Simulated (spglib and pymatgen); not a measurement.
Space group Amm2 (No. 38); a = 4.0761 Å, b = 4.0694 Å, c = 21.3840 Å, α = β = γ = 90.00°

```json
[
 {"atom": "Tb", "site": "2a", "symmetry": "mm2", "x": "0.0000", "y": "0.0000", "z": "0.9964"},
 {"atom": "Tb", "site": "2a", "symmetry": "mm2", "x": "0.0000", "y": "0.0000", "z": "0.3297"},
 {"atom": "Cu", "site": "2b", "symmetry": "mm2", "x": "0.5000", "y": "0.5000", "z": "0.2757"},
 {"atom": "Ge", "site": "2a", "symmetry": "mm2", "x": "0.0000", "y": "0.0000", "z": "0.7152"},
 {"atom": "Ge", "site": "2a", "symmetry": "mm2", "x": "0.0000", "y": "0.0000", "z": "0.5996"},
 {"atom": "Ge", "site": "2b", "symmetry": "mm2", "x": "0.5000", "y": "0.5000", "z": "0.9538"},
 {"atom": "Ge", "site": "2b", "symmetry": "mm2", "x": "0.5000", "y": "0.5000", "z": "0.3844"},
 {"atom": "Ge", "site": "2b", "symmetry": "mm2", "x": "0.5000", "y": "0.5000", "z": "0.5990"},
 {"atom": "Ge", "site": "2b", "symmetry": "mm2", "x": "0.5000", "y": "0.5000", "z": "0.7152"}
]
```

The cell is strained by -2 % along [001]; perpendicular directions and fractional coordinates are kept.

Question: What space group results, and how do the sites split?

Answer: Orthorhombic, point group mm2 (order 4, from 4), Pearson symbol oS18. Geometry alone; nothing is said of energy. Sites in one of the equivalent settings:

Space group Amm2 (No. 38); a = 4.076 Å, b = 4.069 Å, c = 20.956 Å, α = 90.00°, β = 90.00°, γ = 90.00°

```
atom  site  symmetry       x       y       z
----  ----  --------  ------  ------  ------
Tb      2a       mm2  0.0000  0.0000  0.9964
Tb      2a       mm2  0.0000  0.0000  0.3297
Cu      2b       mm2  0.5000  0.5000  0.2757
Ge      2a       mm2  0.0000  0.0000  0.7152
Ge      2a       mm2  0.0000  0.0000  0.5996
Ge      2b       mm2  0.5000  0.5000  0.9538
Ge      2b       mm2  0.5000  0.5000  0.3844
Ge      2b       mm2  0.5000  0.5000  0.5990
Ge      2b       mm2  0.5000  0.5000  0.7152
```

Structure: Materials Project mp-1079671, relaxed with DFT. Analysis: spglib and pymatgen, 0.01 Å.
